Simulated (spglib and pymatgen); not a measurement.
**SmYCo$_{17}$ structure problem**

Space group R3m, hexagonal axes (No. 160); a = b = 8.289 Å, c = 12.110 Å, α = β = 90.00°, γ = 120.00°

| atom | site | symmetry | x | y | z |
|---|---|---|---|---|---|
| Sm | 3a | 3m | 0.0000 | 0.0000 | 0.6556 |
| Y | 3a | 3m | 0.0000 | 0.0000 | 0.3435 |
| Co | 9b | .m | 0.5015 | 0.0030 | 0.1555 |
| Co | 9b | .m | 0.1648 | 0.3297 | 0.1768 |
| Co | 18c | 1 | 0.0004 | 0.2888 | 0.0003 |
| Co | 9b | .m | 0.3331 | 0.1665 | 0.1674 |
| Co | 3a | 3m | 0.0000 | 0.0000 | 0.0947 |
| Co | 3a | 3m | 0.0000 | 0.0000 | 0.9061 |

Compute the powder pattern for Cu Kα radiation (λ = 1.54184 Å).

Simulated powder pattern, Cu Kα, λ = 1.54184 Å (kinematic, ideal powder, no thermal factors, no anomalous dispersion; the 30 strongest lines at most, above 1 %, up to 2θ = 90°):

| 2θ (°) | I/Imax (%) | hkl |
|---|---|---|
| 14.34 | 6.0 | (1 0 -1 1) |
| 25.89 | 6.1 | (0 2 -2 1) |
| 28.92 | 4.3 | (2 0 -2 2) |
| 30.92 | 29 | (1 1 -2 3) |
| 32.09 | 8.3 | (1 0 -1 4) |
| 33.86 | 5.9 | (2 1 -3 1) |
| 36.28 | 5.3 | (1 2 -3 2) |
| 37.59 | 37 | (3 0 -3 0) |
| 38.92 | 29 | (0 2 -2 4) |
| 43.68 | 65 | (2 2 -4 0) |
| 43.99 | 100 | (3 0 -3 3)+(0 3 -3 3) |
| 44.86 | 17 | (2 1 -3 4) |
| 44.91 | 34 | (0006) |
| 45.16 | 14 | (2 0 -2 5) |
| 49.44 | 35 | (2 2 -4 3) |
| 50.28 | 7.8 | (1 1 -2 6) |
| 50.51 | 5.8 | (1 2 -3 5) |
| 51.48 | 4.3 | (4 0 -4 1) |
| 58.04 | 4.8 | (2 3 -5 2) |
| 63.73 | 14 | (1 4 -5 3)+(4 1 -5 3) |
| 63.81 | 9.4 | (2 1 -3 7) |
| 64.40 | 10 | (3 2 -5 4) |
| 64.44 | 15 | (2 2 -4 6) |
| 72.29 | 13 | (3 3 -6 3) |
| 77.03 | 5.8 | (2 4 -6 4) |
| 80.24 | 17 | (6 0 -6 0) |
| 80.53 | 6.6 | (3 2 -5 7) |
| 81.07 | 5.0 | (5 1 -6 4) |
| 82.19 | 16 | (3 0 -3 9)+(0 3 -3 9) |
| 88.43 | 4.9 | (5 2 -7 3)+(2 5 -7 3) |

Structure: Materials Project mp-1219047, relaxed with DFT. By spglib and pymatgen, symprec 0.01 Å.
